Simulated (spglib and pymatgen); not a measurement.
Film: VP, P6₃/mmc (No. 194), a = b = 3.1525 Å, c = 6.1845 Å, α = β = 90.00°, γ = 120.00°.

Substrate: GaAs, F-43m (No. 216), a = b = c = 5.7502 Å, α = β = γ = 90.00°; face (110).

### Question
Find a small coincidence cell for low-index faces of VP on GaAs (110), and its misfit.

### Answer
Several could match; the one computed here: lattice matching after Zur and McGill, cells up to 250 Å², about 3 % in length and 1 % in angle, strain as put on the film; geometry alone, chemistry at the interface ignored.

```json
[
 {"film face": "(001)", "film meshes": "27", "substrate meshes": "10", "area (Å²)": "233.8", "side 1 (Å)": "14.09", "side 2 (Å)": "17.25", "angle (°)": "74.2", "strain 1 (%)": "+2.5", "strain 2 (%)": "-1.7"},
 {"film face": "(100)", "film meshes": "none", "substrate meshes": "–", "area (Å²)": "–", "side 1 (Å)": "–", "side 2 (Å)": "–", "angle (°)": "–", "strain 1 (%)": "–", "strain 2 (%)": "–"},
 {"film face": "(110)", "film meshes": "5", "substrate meshes": "7", "area (Å²)": "163.7", "side 1 (Å)": "12.20", "side 2 (Å)": "13.49", "angle (°)": "84.2", "strain 1 (%)": "-2.8", "strain 2 (%)": "-0.3"},
 {"film face": "(101)", "film meshes": "9", "substrate meshes": "8", "area (Å²)": "187.0", "side 1 (Å)": "8.13", "side 2 (Å)": "23.00", "angle (°)": "90.0", "strain 1 (%)": "-1.4", "strain 2 (%)": "-1.1"}
]
```

GaAs: Structure: Materials Project mp-2534, relaxed with DFT.

Coordinates from mp-1114 of the Materials Project (computed, not measured). By spglib and pymatgen, symprec 0.01 Å.
